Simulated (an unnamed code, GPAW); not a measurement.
# butane-1,4-diamine between two Cu chains: relaxation, then transmission at several levels

How well does butane-1,4-diamine between two Cu chains conduct once its atoms have relaxed, and how much do cheaper levels lose?

Calculated with GPAW 26.7.0 and the unnamed code; unnamed-code plane waves; relaxation of the junction with the lead ends held; PAW set soft_1, in the first sound run; inputs show where later runs differ.

## Step 1: Starting point

The cell holds 30 atoms: 12 Cu, 2 N, 12 H and 4 C. Cell: a = 9.216 Å, b = 9.000 Å, c = 34.999 Å, α = 90.0°, β = 90.0°, γ = 90.0°. Regions: left lead, 6 atoms (6 Cu); channel, 18 atoms (2 N, 12 H and 4 C); right lead, 6 atoms (6 Cu). Vacuum lies along a and b. The structure is stacked along c, and the current runs across the ab planes.

## Step 2: Relaxing the atoms

Transmission follows bond lengths closely, so the atoms between the held lead ends are relaxed first, from a slightly shaken start that lets symmetry break.

input.yaml

```yaml
crystal:
  lattice:
    - [9.2162771855, 0.0, 0.0]
    - [0.0, 9.0, 0.0]
    - [0.0, 0.0, 34.9987609895]
  atoms:
    - { symbol: Cu, position: [0.5, 0.5, 0.0328583061] }
    - { symbol: Cu, position: [0.5, 0.5, 0.0985749182] }
    - { symbol: Cu, position: [0.5, 0.5, 0.1642915303] }
    - { symbol: Cu, position: [0.5, 0.5, 0.2300081424] }
    - { symbol: Cu, position: [0.5051256308, 0.5024776113, 0.2948933918] }
    - { symbol: Cu, position: [0.4993099021, 0.4990442336, 0.3634663688] }
    - { symbol: "N", position: [0.4157005949, 0.5045869909, 0.4136119701] }
    - { symbol: H, position: [0.35596321, 0.5904088616, 0.4160007013] }
    - { symbol: H, position: [0.3542360312, 0.409949009, 0.4162226201] }
    - { symbol: H, position: [0.5936995534, 0.6021485598, 0.4438655249] }
    - { symbol: H, position: [0.5922742466, 0.4013408531, 0.4426685711] }
    - { symbol: C, position: [0.517419711, 0.5010293142, 0.4444414514] }
    - { symbol: C, position: [0.4427990363, 0.4947403235, 0.4833164837] }
    - { symbol: H, position: [0.3769361386, 0.5963275909, 0.4849880009] }
    - { symbol: H, position: [0.3734445364, 0.4014130421, 0.4847746836] }
    - { symbol: H, position: [0.6229852173, 0.3983323345, 0.5141239495] }
    - { symbol: H, position: [0.6304029912, 0.5986394448, 0.5159394013] }
    - { symbol: C, position: [0.5522660089, 0.4962157731, 0.516247611] }
    - { symbol: C, position: [0.4774622603, 0.5012497637, 0.5554405555] }
    - { symbol: H, position: [0.4064091114, 0.4049188298, 0.5576070289] }
    - { symbol: H, position: [0.4097179382, 0.5995356899, 0.5578994852] }
    - { symbol: H, position: [0.6480826474, 0.4071751274, 0.5847993764] }
    - { symbol: H, position: [0.6492538922, 0.5888132906, 0.5865157942] }
    - { symbol: "N", position: [0.581766623, 0.4957213183, 0.585146772] }
    - { symbol: Cu, position: [0.4972351284, 0.4926976366, 0.638906108] }
    - { symbol: Cu, position: [0.496537316, 0.5012919438, 0.7030964617] }
    - { symbol: Cu, position: [0.5, 0.5, 0.7699918576] }
    - { symbol: Cu, position: [0.5, 0.5, 0.8357084697] }
    - { symbol: Cu, position: [0.5, 0.5, 0.9014250818] }
    - { symbol: Cu, position: [0.5, 0.5, 0.9671416939] }
kpoints:
  mp_grid: { grid: [1, 1, 3] }
hamiltonian:
  xc: pbe
  pseudopotentials: { kind: paw, paw: { folder: soft_1 } }
scf:
  occupations: { method: fermi_dirac, width: 0.1 }
relax:
  f_tol: 0.03
  max_steps: 80
  constraints: [{ sites: [0, 1, 2, 3, 26, 27, 28, 29] }]
```

The run is started by

```console
$ dft run input.yaml --threads 4 --pin off --max-ram 8192MiB --backend cpu --events-out ev --progress --plain --runs-dir out
```

Numbers of over 12 decimals in the logs are rounded to 6 here.

Output:

```text
Engine: dft, x86_64-unknown-linux-gnu
Pseudopotentials: kind: paw
Pseudopotential: Cu, paw, valence charge 19, recommended cutoff 420 eV (normal), soft_1/Cu.paw
Pseudopotential: N, paw, valence charge 5, recommended cutoff 420 eV (normal), soft_1/N.paw
Pseudopotential: H, paw, valence charge 1, recommended cutoff 420 eV (normal), soft_1/H.paw
Pseudopotential: C, paw, valence charge 4, recommended cutoff 420 eV (normal), soft_1/C.paw
Functional definition: PBE
  parameter kappa = 0.804
  parameter beta = 0.066725
  exchange = pbe_x(kappa = kappa, mu = beta*pi^2/3)
  correlation = pbe_c(beta = beta)
Crystal: 30 atoms, lattice volume = 2903.025 Å³
Basis set: ecut = 420 eV, 56797 PW (Γ), exchange–correlation on 128×128×480 points (8 copies of the dense FFT grid, shifted against one another)
Bands: 163, of which v1, the nominal top of the filled ones, is band 133 counted from 1 (132 counted from 0)
Symmetry: 1 space group operations
Space group: P1 (ITA 1), of the structure as read, at distance tolerance 1.4e-4 Å
k-points: 2 of 3 (time reversal used)
Non-local potential: Cu, projectors of the file, l = 0: 3, l = 1: 2, l = 2: 3, l = 3: 1
Non-local potential: N, projectors of the file, l = 0: 2, l = 1: 2, l = 2: 1
Non-local potential: H, projectors of the file, l = 0: 2, l = 1: 1
Non-local potential: C, projectors of the file, l = 0: 2, l = 1: 2, l = 2: 1
PAW form: soft (Blöchl's): semilocal exchange-correlation on the pseudo side does not see the compensation charge
PAW one-centre angular grid: Cu, 590 points (default); XC on 64 Gauss nodes
PAW one-centre angular grid: N, 110 points (default); XC on 64 Gauss nodes
PAW one-centre angular grid: H, 110 points (default); XC on 64 Gauss nodes
PAW one-centre angular grid: C, 110 points (default); XC on 64 Gauss nodes
Initial density: superposition of atomic densities (neutral atoms: chi_scale 0, normalization atom)
Initial wavefunctions: pseudopotential atomic-orbital guess
Functional: x = pbe(κ = 0.804, μ = 0.219515), c = pbe(β = 0.066725)
SCF iter   1: F=—  HF=-81455.476697 eV  |F-HF|=—  |Δ(HF+E_count)|=         —  Δρ=4.13e-2  dr2=4.27e1  ethr=3.10e-3  ⟨swp⟩=7.5  Hψ=1454  notcnv=0  defer=8
preconditioner: auto → LDOS  [insulator: Δε(μ)=0.256 eV  Ē_g=6.090 eV  σ=0.100 eV  W_gap=0.55  n_scr=304 (ndim 8)  ℏωp=8.8 eV  f_vac=0.772  D(μ)=21.26/eV (n_scr^D=84)  ε∞_Penn≈3.1  β→1.0]
SCF iter   2: F=—  HF=-81456.456148 eV  |F-HF|=—  |Δ(HF+E_count)|=   9.79e-1  Δρ=4.45e-2  dr2=4.64e1  ethr=3.10e-3  ⟨swp⟩=11.0  Hψ=1362  notcnv=0  defer=20
SCF iter   3: F=—  HF=-81444.421558 eV  |F-HF|=—  |Δ(HF+E_count)|=    1.20e1  Δρ=1.63e-2  dr2=5.27e0  ethr=3.10e-3  ⟨swp⟩=7.0  Hψ=1344  notcnv=0  defer=15
SCF iter   4: F=—  HF=-81443.803433 eV  |F-HF|=—  |Δ(HF+E_count)|=   6.18e-1  Δρ=5.08e-3  dr2=6.11e-1  ethr=1.98e-3  ⟨swp⟩=8.5  Hψ=754  notcnv=0  defer=14
SCF iter   5: F=—  HF=-81443.747336 eV  |F-HF|=—  |Δ(HF+E_count)|=   5.61e-2  Δρ=1.23e-3  dr2=2.97e-2  ethr=2.30e-4  ⟨swp⟩=2.0  Hψ=574  notcnv=0  defer=26
SCF iter   6: F=—  HF=-81443.789073 eV  |F-HF|=—  |Δ(HF+E_count)|=   4.17e-2  Δρ=1.40e-3  dr2=4.25e-2  ethr=1.12e-5  ⟨swp⟩=2.0  Hψ=592  notcnv=0  defer=26
SCF iter   7: F=—  HF=-81443.790515 eV  |F-HF|=—  |Δ(HF+E_count)|=   1.44e-3  Δρ=6.82e-4  dr2=1.17e-2  ethr=1.12e-5  ⟨swp⟩=2.0  Hψ=538  notcnv=0  defer=26
SCF iter   8: F=—  HF=-81443.792230 eV  |F-HF|=—  |Δ(HF+E_count)|=   1.72e-3  Δρ=2.94e-4  dr2=2.54e-3  ethr=4.39e-6  ⟨swp⟩=2.0  Hψ=398  notcnv=0  defer=26
SCF iter   9: F=—  HF=-81443.792655 eV  |F-HF|=—  |Δ(HF+E_count)|=   4.25e-4  Δρ=1.30e-4  dr2=4.72e-4  ethr=9.55e-7  ⟨swp⟩=2.0  Hψ=326  notcnv=0  defer=26
SCF iter  10: F=—  HF=-81443.793018 eV  |F-HF|=—  |Δ(HF+E_count)|=   3.63e-4  Δρ=7.32e-5  dr2=1.40e-4  ethr=1.78e-7  ⟨swp⟩=2.0  Hψ=536  notcnv=0  defer=26
SCF iter  11: F=—  HF=-81443.793169 eV  |F-HF|=—  |Δ(HF+E_count)|=   1.51e-4  Δρ=4.95e-5  dr2=8.52e-5  ethr=5.28e-8  ⟨swp⟩=2.0  Hψ=427  notcnv=0  defer=26
SCF iter  12: F=—  HF=-81443.793224 eV  |F-HF|=—  |Δ(HF+E_count)|=   5.54e-5  Δρ=3.38e-5  dr2=3.99e-5  ethr=3.20e-8  ⟨swp⟩=2.0  Hψ=403  notcnv=0  defer=26
SCF iter  13: F=-81443.793250 eV  HF=-81443.793237 eV  |F-HF|=1.28e-5  |Δ(HF+E_count)|=   1.33e-5  Δρ=1.73e-5  dr2=9.72e-6  ethr=8.46e-9  ⟨swp⟩=4.0  Hψ=870  notcnv=0
SCF 1 converged in 13 iterations: F = -81443.793250 eV  dr2 = 9.72e-6
  greatest PAW one-centre occupation: 1.000 electrons in one spin orbital (limit 2), on the Cu atom at site 26 (counted from 0), in its partial waves of l = 0
relax step   1: F+E_penalty+E_count = -81443.79325006 eV  Δ(F+E_penalty+E_count) = +0.000e0 eV  max|allowed force component| = 3.199e0 eV/Å  Δτ_max = 0.0000 Å  (13 SCF iters, dr2 threshold 2.25e-5 eV, accepted)
Initial density: handed on by an earlier stage of this run
Initial wavefunctions: those handed on with the density
iter 1 solved again at ethr=1.25e-4 eV; its pass at ethr=3.10e-3 eV (dr2=3.33e-1 eV) is discarded
SCF iter   1: F=—  HF=-81444.401749 eV  |F-HF|=—  |Δ(HF+E_count)|=         —  Δρ=5.25e-3  dr2=3.59e-1  ethr=1.25e-4  ⟨swp⟩=2.0  Hψ=1222  notcnv=0  defer=20
preconditioner: auto → LDOS  [insulator: Δε(μ)=0.267 eV  Ē_g=5.821 eV  σ=0.100 eV  W_gap=0.50  n_scr=304 (ndim 8)  ℏωp=8.9 eV  f_vac=0.792  D(μ)=12.31/eV (n_scr^D=32)  ε∞_Penn≈3.3  β→1.0]
SCF iter   2: F=—  HF=-81444.404680 eV  |F-HF|=—  |Δ(HF+E_count)|=   2.93e-3  Δρ=3.39e-3  dr2=2.51e-1  ethr=1.25e-4  ⟨swp⟩=3.0  Hψ=602  notcnv=0  defer=20
SCF iter   3: F=—  HF=-81444.357230 eV  |F-HF|=—  |Δ(HF+E_count)|=   4.75e-2  Δρ=2.73e-3  dr2=1.32e-1  ethr=9.42e-5  ⟨swp⟩=3.0  Hψ=674  notcnv=0  defer=22
SCF iter   4: F=—  HF=-81444.333867 eV  |F-HF|=—  |Δ(HF+E_count)|=   2.34e-2  Δρ=4.66e-4  dr2=5.56e-3  ethr=4.97e-5  ⟨swp⟩=2.0  Hψ=588  notcnv=0  defer=22
SCF iter   5: F=—  HF=-81444.333049 eV  |F-HF|=—  |Δ(HF+E_count)|=   8.18e-4  Δρ=1.37e-4  dr2=3.61e-4  ethr=2.09e-6  ⟨swp⟩=2.0  Hψ=414  notcnv=0  defer=23
SCF iter   6: F=—  HF=-81444.333222 eV  |F-HF|=—  |Δ(HF+E_count)|=   1.73e-4  Δρ=8.95e-5  dr2=1.75e-4  ethr=1.36e-7  ⟨swp⟩=2.0  Hψ=513  notcnv=0  defer=23
SCF iter   7: F=-81444.333286 eV  HF=-81444.333247 eV  |F-HF|=3.86e-5  |Δ(HF+E_count)|=   2.51e-5  Δρ=2.84e-5  dr2=2.10e-5  ethr=3.76e-8  ⟨swp⟩=3.0  Hψ=987  notcnv=0
SCF 2 converged in 7 iterations: F = -81444.333286 eV  dr2 = 2.10e-5
  greatest PAW one-centre occupation: 1.000 electrons in one spin orbital (limit 2), on the Cu atom at site 27 (counted from 0), in its partial waves of l = 0
[...]
relax step   9: F+E_penalty+E_count = -81444.83599731 eV  Δ(F+E_penalty+E_count) = -5.723e-3 eV  max|allowed force component| = 4.911e-2 eV/Å  Δτ_max = 0.0860 Å  (9 SCF iters, dr2 threshold 1.26e-6 eV, accepted)
relax step  10: F+E_penalty+E_count = -81444.83791894 eV  Δ(F+E_penalty+E_count) = -1.922e-3 eV  max|allowed force component| = 3.858e-2 eV/Å  Δτ_max = 0.0448 Å  (9 SCF iters, accepted)
relax step  11: F+E_penalty+E_count = -81444.83842415 eV  Δ(F+E_penalty+E_count) = -5.052e-4 eV  max|allowed force component| = 1.686e-2 eV/Å  Δτ_max = 0.0376 Å  (8 SCF iters, accepted)
relax step  12: F+E_penalty+E_count = -81444.83888464 eV  Δ(F+E_penalty+E_count) = -4.605e-4 eV  max|allowed force component| = 2.434e-2 eV/Å  Δτ_max = 0.0528 Å  (9 SCF iters, accepted)
SCF iter   1: F=—  HF=-81444.861070 eV  |F-HF|=—  |Δ(HF+E_count)|=         —  Δρ=2.89e-3  dr2=1.22e-1  ethr=3.46e-4  ⟨swp⟩=4.0  Hψ=824  notcnv=0  defer=20
preconditioner: auto → LDOS  [insulator: Δε(μ)=0.325 eV  Ē_g=5.764 eV  σ=0.100 eV  W_gap=0.61  n_scr=304 (ndim 8)  ℏωp=8.9 eV  f_vac=0.790  D(μ)=10.00/eV (n_scr^D=28)  ε∞_Penn≈3.4  β→1.0]
SCF iter   2: F=—  HF=-81444.850923 eV  |F-HF|=—  |Δ(HF+E_count)|=   1.01e-2  Δρ=1.39e-3  dr2=5.94e-2  ethr=4.57e-5  ⟨swp⟩=3.0  Hψ=676  notcnv=0  defer=20
SCF iter   3: F=—  HF=-81444.842738 eV  |F-HF|=—  |Δ(HF+E_count)|=   8.18e-3  Δρ=1.05e-3  dr2=2.00e-2  ethr=2.23e-5  ⟨swp⟩=3.0  Hψ=603  notcnv=0  defer=20
SCF iter   4: F=—  HF=-81444.839547 eV  |F-HF|=—  |Δ(HF+E_count)|=   3.19e-3  Δρ=3.97e-4  dr2=3.22e-3  ethr=7.51e-6  ⟨swp⟩=2.0  Hψ=574  notcnv=0  defer=20
SCF iter   5: F=—  HF=-81444.839013 eV  |F-HF|=—  |Δ(HF+E_count)|=   5.34e-4  Δρ=1.15e-4  dr2=2.93e-4  ethr=1.21e-6  ⟨swp⟩=2.0  Hψ=532  notcnv=0  defer=20
SCF iter   6: F=—  HF=-81444.839029 eV  |F-HF|=—  |Δ(HF+E_count)|=   1.63e-5  Δρ=5.44e-5  dr2=8.92e-5  ethr=1.10e-7  ⟨swp⟩=2.0  Hψ=539  notcnv=0  defer=20
SCF iter   7: F=—  HF=-81444.839416 eV  |F-HF|=—  |Δ(HF+E_count)|=   3.87e-4  Δρ=3.11e-5  dr2=2.49e-5  ethr=3.36e-8  ⟨swp⟩=2.0  Hψ=563  notcnv=0  defer=20
SCF iter   8: F=—  HF=-81444.839415 eV  |F-HF|=—  |Δ(HF+E_count)|=   1.24e-6  Δρ=1.94e-5  dr2=1.01e-5  ethr=9.37e-9  ⟨swp⟩=2.0  Hψ=548  notcnv=0  defer=20
SCF iter   9: F=—  HF=-81444.839415 eV  |F-HF|=—  |Δ(HF+E_count)|=   3.11e-7  Δρ=4.83e-6  dr2=8.22e-7  ethr=3.79e-9  ⟨swp⟩=2.0  Hψ=416  notcnv=0  defer=20
SCF iter  10: F=—  HF=-81444.839417 eV  |F-HF|=—  |Δ(HF+E_count)|=   1.91e-6  Δρ=4.30e-6  dr2=3.25e-7  ethr=3.09e-10  ⟨swp⟩=2.0  Hψ=546  notcnv=0  defer=20
SCF iter  11: F=-81444.839417 eV  HF=-81444.839417 eV  |F-HF|=1.86e-8  |Δ(HF+E_count)|=   2.10e-7  Δρ=1.83e-6  dr2=6.21e-8  ethr=3.76e-11  ⟨swp⟩=3.0  Hψ=1178  notcnv=0
SCF 13 converged in 11 iterations: F = -81444.839417 eV  dr2 = 6.21e-8
  greatest PAW one-centre occupation: 1.000 electrons in one spin orbital (limit 2), on the Cu atom at site 29 (counted from 0), in its partial waves of l = 0
relax step  13: F+E_penalty+E_count = -81444.83941681 eV  Δ(F+E_penalty+E_count) = -5.322e-4 eV  max|allowed force component| = 2.227e-2 eV/Å  Δτ_max = 0.1507 Å  (11 SCF iters, accepted)
SCF converged after 11 iterations
Free energy (F): -81444.839417 eV
Harris-Foulkes:  -81444.839417 eV  (|F-HF|=1.86e-8)
Internal energy: -81444.456125 eV  (E = F + TS)
E sigma→0 (E₀):  -81444.647771 eV
Entropy (-TS):   -0.383292 eV (-12.776 meV/atom)
Fermi energy:    -2.803294 eV
--- Per-component energies (eV) ---
  E_band       = -8883.114042
  E_kinetic    = 3917.298848
  E_local      = -133750.726535  (includes V_loc(G=0)·N_el)
  E_nonlocal   = 11020.356445
  E_hartree    = 60358.208467
  E_xc         = -1197.478574
  E_vxc        = -1527.192410  (∫ρ·V_xc dr)
  E_paw        = -22593.228843  (= ΣΔE_a)
  E_vpaw       = -9259.311371  (= ΣTr[D̂ρ^β])
  E_aug_tail   = 0.000670  (compensation charges beyond the density's cutoff)
  E_ewald      = 801.113398
  E_smearing   = -0.383292  (= −TS)
  E_closure    = 0.000000  (closes the sum)
  Σ components = -81444.839417   (vs F -81444.839417, Δ=0.00e0)
--- Forces (eV/Å), atoms counted from 1 ---
  atom   1  Cu    -0.00056218    -0.00088813     0.05900509
  atom   2  Cu     0.01096007     0.00044583    -0.08581847
  atom   3  Cu     0.06428632     0.00578361     0.16008863
  atom   4  Cu    -0.07715453    -0.00358918     0.27730106
  atom   5  Cu     0.00361180     0.00016763     0.00646464
  atom   6  Cu    -0.00779427    -0.00218355     0.00283007
  atom   7  N     -0.00403836     0.00293073    -0.02227038
  atom   8  H      0.00217651    -0.00527646     0.00179873
  atom   9  H     -0.00008331     0.00536436    -0.00086762
  atom  10  H      0.00189812     0.00180817     0.00097272
  atom  11  H      0.00257525    -0.00484766    -0.00024152
  atom  12  C      0.01130634     0.00192133    -0.00040259
  atom  13  C     -0.01562883    -0.00233070    -0.00213497
  atom  14  H     -0.00366167     0.00457258    -0.00120972
  atom  15  H     -0.00103852    -0.00160255    -0.00017063
  atom  16  H      0.00457679    -0.00685033     0.00060987
  atom  17  H      0.00325911     0.00425027    -0.00038650
  atom  18  C      0.01524191     0.00158170     0.00236447
  atom  19  C     -0.01152970    -0.00346743     0.00961901
  atom  20  H     -0.00208795    -0.00282709     0.00046368
  atom  21  H     -0.00440110     0.00371859    -0.00033542
  atom  22  H      0.00020440     0.00467876     0.00417227
  atom  23  H     -0.00437393    -0.01163224    -0.00261289
  atom  24  N      0.00697976     0.00901017     0.01498379
  atom  25  Cu    -0.00681905    -0.00032365     0.00280112
  atom  26  Cu     0.01942213    -0.00447557    -0.00766828
  atom  27  Cu     0.06631618    -0.00941949    -0.28490143
  atom  28  Cu    -0.06415037     0.01309657    -0.16187399
  atom  29  Cu    -0.00989196     0.00133022     0.08658678
  atom  30  Cu     0.00039539    -0.00102760    -0.05922384
  max |Σ_I F_I| component: 8.11e-5 eV/Å
--- Relaxed structure (13 steps of the walk, 13 accepted, 0 SCFs on fresh bases) ---
  F+E_penalty+E_count = -81444.83941681 eV   max|allowed force component| = 2.227e-2 eV/Å
  atoms:
    - { symbol: Cu, position: [0.500000, 0.5, 0.0328583061] }
    - { symbol: Cu, position: [0.500000, 0.5, 0.098575] }
    - { symbol: Cu, position: [0.500000, 0.5, 0.164292] }
    - { symbol: Cu, position: [0.500000, 0.5, 0.2300081424] }
    - { symbol: Cu, position: [0.604749, 0.509516, 0.292295] }
    - { symbol: Cu, position: [0.523774, 0.507081, 0.354747] }
    - { symbol: N, position: [0.444909, 0.507352, 0.409498] }
    - { symbol: H, position: [0.378028, 0.598503, 0.409953] }
    - { symbol: H, position: [0.376995, 0.417029, 0.410085] }
    - { symbol: H, position: [0.609343, 0.604097, 0.442598] }
    - { symbol: H, position: [0.606990, 0.408286, 0.442932] }
    - { symbol: C, position: [0.537271, 0.507125, 0.444464] }
    - { symbol: C, position: [0.452400, 0.509184, 0.482339] }
    - { symbol: H, position: [0.382768, 0.608802, 0.483089] }
    - { symbol: H, position: [0.378588, 0.412761, 0.483146] }
    - { symbol: H, position: [0.618858, 0.406911, 0.517415] }
    - { symbol: H, position: [0.624468, 0.602897, 0.517172] }
    - { symbol: C, position: [0.549961, 0.507065, 0.518064] }
    - { symbol: C, position: [0.465033, 0.510337, 0.555920] }
    - { symbol: H, position: [0.390495, 0.415282, 0.557584] }
    - { symbol: H, position: [0.397875, 0.610972, 0.557618] }
    - { symbol: H, position: [0.620884, 0.413104, 0.590420] }
    - { symbol: H, position: [0.628137, 0.594445, 0.590409] }
    - { symbol: N, position: [0.557161, 0.506584, 0.590930] }
    - { symbol: Cu, position: [0.477859, 0.511469, 0.645621] }
    - { symbol: Cu, position: [0.394942, 0.521914, 0.707886] }
    - { symbol: Cu, position: [0.500000, 0.5, 0.7699918576] }
    - { symbol: Cu, position: [0.500000, 0.5, 0.835708] }
    - { symbol: Cu, position: [0.500000, 0.5, 0.9014250818] }
    - { symbol: Cu, position: [0.500000, 0.5, 0.967142] }
```

Run time: 2.7 min. Hardware: 4 threads of Intel Xeon 6975P-C (Granite Rapids), shared host; peak memory 4 GiB; 10 min of CPU time.

Step by step:

```tsv
step	energy less that of the first step (eV)	largest force component (eV/Å)
1	0.0000	3.1992
2	-0.5400	1.1473
3	-0.7511	0.4347
4	-0.8835	0.2276
5	-0.9584	0.2596
6	-1.0037	0.1125
7	-1.0259	0.0432
8	-1.0370	0.0927
9	-1.0427	0.0491
10	-1.0447	0.0386
11	-1.0452	0.0169
12	-1.0456	0.0243
13	-1.0462	0.0223
```

The atoms that moved most (Å):

```tsv
atom	dx	dy	dz	length
Cu26	-0.936	0.186	0.168	0.969
Cu5	0.918	0.063	-0.091	0.925
Cu6	0.225	0.072	-0.305	0.386
Cu25	-0.179	0.169	0.235	0.340
H22	-0.251	0.053	0.197	0.323
N24	-0.227	0.098	0.202	0.319
H9	0.210	0.064	-0.215	0.307
N7	0.269	0.025	-0.144	0.306
```

Final coordinates:

```cif
data_structure
_symmetry_space_group_name_H-M 'P 1'
_symmetry_Int_Tables_number 1
_cell_length_a 9.2163
_cell_length_b 9.0000
_cell_length_c 34.9988
_cell_angle_alpha 90.000
_cell_angle_beta 90.000
_cell_angle_gamma 90.000
_cell_volume 2903.02
loop_
_atom_site_label
_atom_site_type_symbol
_atom_site_fract_x
_atom_site_fract_y
_atom_site_fract_z
_atom_site_occupancy
Cu1 Cu 0.50000 0.50000 0.03286 1
Cu2 Cu 0.50000 0.50000 0.09857 1
Cu3 Cu 0.50000 0.50000 0.16429 1
Cu4 Cu 0.50000 0.50000 0.23001 1
Cu5 Cu 0.60475 0.50952 0.29229 1
Cu6 Cu 0.52377 0.50708 0.35475 1
N7 N 0.44491 0.50735 0.40950 1
H8 H 0.37803 0.59850 0.40995 1
H9 H 0.37699 0.41703 0.41009 1
H10 H 0.60934 0.60410 0.44260 1
H11 H 0.60699 0.40829 0.44293 1
C12 C 0.53727 0.50712 0.44446 1
C13 C 0.45240 0.50918 0.48234 1
H14 H 0.38277 0.60880 0.48309 1
H15 H 0.37859 0.41276 0.48315 1
H16 H 0.61886 0.40691 0.51741 1
H17 H 0.62447 0.60290 0.51717 1
C18 C 0.54996 0.50706 0.51806 1
C19 C 0.46503 0.51034 0.55592 1
H20 H 0.39050 0.41528 0.55758 1
H21 H 0.39788 0.61097 0.55762 1
H22 H 0.62088 0.41310 0.59042 1
H23 H 0.62814 0.59445 0.59041 1
N24 N 0.55716 0.50658 0.59093 1
Cu25 Cu 0.47786 0.51147 0.64562 1
Cu26 Cu 0.39494 0.52191 0.70789 1
Cu27 Cu 0.50000 0.50000 0.76999 1
Cu28 Cu 0.50000 0.50000 0.83571 1
Cu29 Cu 0.50000 0.50000 0.90143 1
Cu30 Cu 0.50000 0.50000 0.96714 1
```

This step gave:

| Quantity | Value |
| --- | --- |
| free energy | -81444.8394 eV |
| smearing term TS | 0.3833 eV |
| symmetry operations | 1 |

The relaxation lowered the energy of the cell by 1.05 eV.

(Continued in part 2 of 4.)

[Logs are printed without paths, hosts, clocks, repeated set-up lines and the standing remarks that a program may print on its own settings, such as how far it seeks lower states.]

[Hosts, paths, dates, database ids (printed as entryN), source tags and the programs' standing remarks are cut or masked in the printed files.]
